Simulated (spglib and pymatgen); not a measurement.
```
CELL_PARAMETERS angstrom
      4.81263    -8.35730     0.00000
      4.81263     8.35730     0.00000
     -0.02267     0.00000     7.62297
ATOMIC_POSITIONS crystal
  Na 0.94160 0.47200 0.61600
  Na 0.47200 0.94160 0.11600
  Na 0.72820 0.86620 0.79080
  Na 0.86620 0.72820 0.29080
  Na 0.13110 0.27630 0.77690
  Na 0.27630 0.13110 0.27690
  Na 0.13340 0.85540 0.78130
  Na 0.85540 0.13340 0.28130
  Sr 0.53260 0.05540 0.61180
  Sr 0.05540 0.53260 0.11180
  Sr 0.53530 0.47770 0.61300
  Sr 0.47770 0.53530 0.11300
  Ti 0.32720 0.66360 0.50210
  Ti 0.66360 0.32720 0.00210
  As 0.38280 0.19380 0.89330
  As 0.19380 0.38280 0.39330
  As 0.80660 0.61580 0.90390
  As 0.61580 0.80660 0.40390
  As 0.80970 0.19290 0.89960
  As 0.19290 0.80970 0.39960
  As 0.33690 0.66530 0.82910
  As 0.66530 0.33690 0.32910
```

Task: Compute the reciprocal basis b1, b2, b3 (a_i·b_j = 2π δ_ij).

Result: rows in 1/Å:
```
 0.6528  -0.3759   0.0019
 0.6528   0.3759   0.0019
 0.0000   0.0000   0.8242
```

Zone volume 0.4045 Å⁻³.

Task: How many irreducible k-points remain of a Γ-centred 4×4×5 mesh, with time reversal?

Result: 27 of 80.

The structure is the DFT-relaxed one (GGA, GGA+U or r2SCAN) of Materials Project entry mp-1221156. By spglib and pymatgen, symprec 0.01 Å.
